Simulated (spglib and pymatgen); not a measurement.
```
Mn3Ga
1.0
    5.14174     0.00000     0.00000
   -2.57087     4.45288     0.00000
    0.00000     0.00000     4.18644
Mn Ga
6 2
Cartesian
  0.00000   1.40698   3.13983
  2.57087   3.04590   1.04661
  3.92326   0.70349   1.04661
 -1.35239   3.74939   3.13983
  1.35239   3.74939   3.13983
  1.21848   0.70349   1.04661
  2.57087   1.48429   3.13983
  0.00000   2.96858   1.04661
```

Question: Give the reciprocal lattice vectors (with 2π) and the volume of the Brillouin zone.

Answer: rows in 1/Å:
```
1.2220  0.7055  0.0000
0.0000  1.4110  0.0000
0.0000  0.0000  1.5008
```

Zone volume 2.588 Å⁻³.

Question: How many irreducible k-points remain of a Γ-centred 10×10×11 mesh, with time reversal?

Answer: 84 of 1100.

The structure is the DFT-relaxed one (GGA, GGA+U or r2SCAN) of Materials Project entry mp-1078584. Worked out with spglib and pymatgen to 0.01 Å.
